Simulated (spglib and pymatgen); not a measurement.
# La4Mg3Ag10 in Cmce

```cif
data_Ag40La16Mg12
_chemical_formula_sum 'La16 Mg12 Ag40'
_space_group_name_H-M_alt 'Cmce'
_space_group_IT_number 64
_space_group_name_Hall '-C 2ac 2'
_cell_length_a 14.34559
_cell_length_b 10.33625
_cell_length_c 10.39459
_cell_angle_alpha 90.000
_cell_angle_beta 90.000
_cell_angle_gamma 90.000
loop_
_atom_site_label
_atom_site_type_symbol
_atom_site_symmetry_multiplicity
_atom_site_Wyckoff_symbol
_atom_site_fract_x
_atom_site_fract_y
_atom_site_fract_z
_atom_site_occupancy
La1 La 8 d 0.29689 0.00000 0.00000 1
La2 La 8 f 0.00000 0.30271 0.20281 1
Mg1 Mg 8 e 0.25000 0.26538 0.25000 1
Mg2 Mg 4 a 0.00000 0.00000 0.00000 1
Ag1 Ag 8 f 0.00000 0.09677 0.40464 1
Ag2 Ag 16 g 0.13775 0.03330 0.20371 1
Ag3 Ag 16 g 0.36453 0.29732 0.02687 1
```

Problem. What layers does a cut along (010) meet, and what is the surface unit cell?

Solution. Surface mesh 10.395 Å × 14.346 Å, angle 90.0°, area 149.12 Å². The stacking repeats (up to a lateral shift) every 5.168 Å. Layers (atoms within 0.1 Å grouped), per mesh:

```json
[
 {"layer": "1", "height (Å)": "0.00", "atoms": "Ag2", "gap to next (Å)": "0.66"},
 {"layer": "2", "height (Å)": "0.66", "atoms": "Ag4", "gap to next (Å)": "0.34"},
 {"layer": "3", "height (Å)": "1.00", "atoms": "La4 Mg2", "gap to next (Å)": "0.34"},
 {"layer": "4", "height (Å)": "1.34", "atoms": "Ag4", "gap to next (Å)": "0.66"},
 {"layer": "5", "height (Å)": "2.00", "atoms": "Ag2", "gap to next (Å)": "1.08"},
 {"layer": "6", "height (Å)": "3.08", "atoms": "La2 Ag4", "gap to next (Å)": "0.35"},
 {"layer": "7", "height (Å)": "3.43", "atoms": "Mg2", "gap to next (Å)": "0.32"},
 {"layer": "8", "height (Å)": "3.74", "atoms": "Mg2", "gap to next (Å)": "0.35"},
 {"layer": "9", "height (Å)": "4.09", "atoms": "Ag4 La2", "gap to next (Å)": "1.08"}
]
```

Structure: Materials Project mp-1211389, relaxed with DFT. By spglib and pymatgen, symprec 0.01 Å.
